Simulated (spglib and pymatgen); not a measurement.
Space group P4/mcc (No. 124); a = 6.2312 Å, b = 6.2312 Å, c = 5.0792 Å, α = 90.00°, β = 90.00°, γ = 90.00°

| atom | site | symmetry | x | y | z |
|---|---|---|---|---|---|
| Nb | 8m | m.. | 0.3437 | 0.1596 | 0.0000 |
| Si | 2c | 422 | 0.5000 | 0.5000 | 0.2500 |
| Cu | 2a | 422 | 0.0000 | 0.0000 | 0.2500 |

### Question
Decompose the zone-centre vibrations into irreducible representations and say which are IR or Raman active.

### Answer
Point group 4/mmm, 12 atoms in the primitive cell, 36 modes. Γ = 2A1g + 4A2g + 2B1g + 2B2g + 4Eg + A1u + 3A2u + B1u + B2u + 6Eu. Acoustic: A2u + Eu. IR active: 2A2u + 5Eu. Raman active: 2A1g + 2B1g + 2B2g + 4Eg. Silent: 4A2g + A1u + B1u + B2u. (Labels as in phonopy's character tables, standard setting.)

Coordinates from mp-1103166 of the Materials Project (computed, not measured). (spglib and pymatgen; tolerance 0.01 Å.)
